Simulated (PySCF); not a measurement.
Gas-phase reaction: HSiNH₂ + 5 SiH₃ → NH₃ + 3 Si₂H₅

Method: PySCF energies plus ideal-gas RRHO corrections (1 bar). † marks an energy on the PBE0/def2-TZVP geometry and frequencies; other levels use their own. CCSD(T) freezes the core. 6-31G* has spherical d functions here. Open shells (unrestricted): SiH₃ (multiplicity 2), Si₂H₅ (multiplicity 2); the rest are closed-shell singlets. B3LYP is the form with VWN-RPA correlation. HSiNH₂, Si₂H₅: computed as isolated molecules; such fragments, hydroxides, amides, oligomers or adducts are transient or little studied in the gas. CCSD(T) isn't extrapolated to the basis-set limit; its ΔH°(298 K) is -402.5 kJ in def2-SVP and -439.1 kJ in def2-TZVPP. The harmonic model lacks anharmonicity and excited electronic states, which grow with temperature; levels with a mode under 35 cm⁻¹ are left out. Internal rotation in HSiNH₂, Si₂H₅ is treated as a harmonic vibration of one conformer, which makes the entropy rough.

ΔH° and ΔS° at 298 K: B3LYP/def2-TZVP† -411 kJ, -262 J/K; CCSD(T)/def2-SVP† -403 kJ, -262 J/K; HF/6-31G* -330 kJ, -268 J/K.

With the heat capacities included, give log10 K (1 bar) at 600, 800, 1600, 1800, 2000 K from B3LYP/def2-TZVP†, CCSD(T)/def2-SVP†, HF/6-31G*.


```json
[
 {"T (K)": "600", "B3LYP/def2-TZVP†": "22.3", "CCSD(T)/def2-SVP†": "21.6", "HF/6-31G*": "14.9"},
 {"T (K)": "800", "B3LYP/def2-TZVP†": "13.5", "CCSD(T)/def2-SVP†": "13.0", "HF/6-31G*": "7.9"},
 {"T (K)": "1600", "B3LYP/def2-TZVP†": "0.8", "CCSD(T)/def2-SVP†": "0.5", "HF/6-31G*": "-2.3"},
 {"T (K)": "1800", "B3LYP/def2-TZVP†": "-0.6", "CCSD(T)/def2-SVP†": "-0.8", "HF/6-31G*": "-3.4"},
 {"T (K)": "2000", "B3LYP/def2-TZVP†": "-1.7", "CCSD(T)/def2-SVP†": "-1.9", "HF/6-31G*": "-4.2"}
]
```
